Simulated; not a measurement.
Species: PbBr2, charge -1, multiplicity 2. SMILES of the parent species: [Br][Pb][Br]
Coordinates optimised at B3LYP-D3(BJ)/def2-TZVP:
```xyz
3

Pb     0.0060    -0.0079     0.7953
Br     1.2110    -1.8292    -0.9592
Br    -1.2250     1.8478    -0.9042
```
Charge -1, spin multiplicity 2.

Parts of the frozen-core correlation energy in def2-SVPD (hartree). Frozen orbitals: 37; correlated occupied orbitals by spin: 10 and 9; virtual: 67 and 68. UHF or UKS for open shells. Spin-orbit coupling is left out. In def2 rows, elements after Kr have scalar-relativistic effective core potentials.

| term | value |
|---|---|
| reference (HF) | -5336.23035 |
| MP2 opposite-spin | -0.22495 |
| MP2 same-spin | -0.08400 |
| CCSD correlation | -0.33633 |
| (T) | -0.01036 |
| T1 diagnostic | 0.013 |
| largest doubles amplitude | 0.021 |
| <S^2> of the reference | 0.760 |
